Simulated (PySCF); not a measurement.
Isomers of C2H6N2O. Isolated molecules, 0 K electronic values unless said otherwise. One relaxed conformer stands for each flexible species; it need not be the lowest. Strings in code marks are SMILES.

These are PBE-D3(BJ)/def2-TZVP // r2SCAN-D4/def2-TZVP in PySCF 2.14.0 values and carry that method's errors. All candidates: neutral, multiplicity 1. Delta-SCF ions had no search for a lower state. Excitations are Tamm–Dancoff values on a coarser integration grid. The basis has no diffuse functions, so Rydberg states are missing or too high.

```json
{
 "vertical ionisation energy (Delta-SCF)": "9.04 eV",
 "T1 excitation (TDA)": "4.75 eV",
 "LUMO": "-0.40 eV"
}
```

Problem. Name which member has these values.
A) `[H]/N=C(\N)CO` (N–C–C–O torsion -159°, C–C–O–H torsion 72°)
B) `C/N=C(/N)O`
C) `NC/N=C/O`
D) `[H]/N=C(\O)NC` (C–N–C–O torsion -171°, N–C–O–H torsion -2°)

Solution. A, `[H]/N=C(\N)CO` (N–C–C–O torsion -159°, C–C–O–H torsion 72°). The others give `C/N=C(/N)O`: 8.68 eV, 5.06 eV, -0.01 eV; `[H]/N=C(\O)NC` (C–N–C–O torsion -171°, N–C–O–H torsion -2°): 8.74 eV, 5.17 eV, -0.15 eV; `NC/N=C/O`: 8.98 eV, 4.66 eV, -0.73 eV
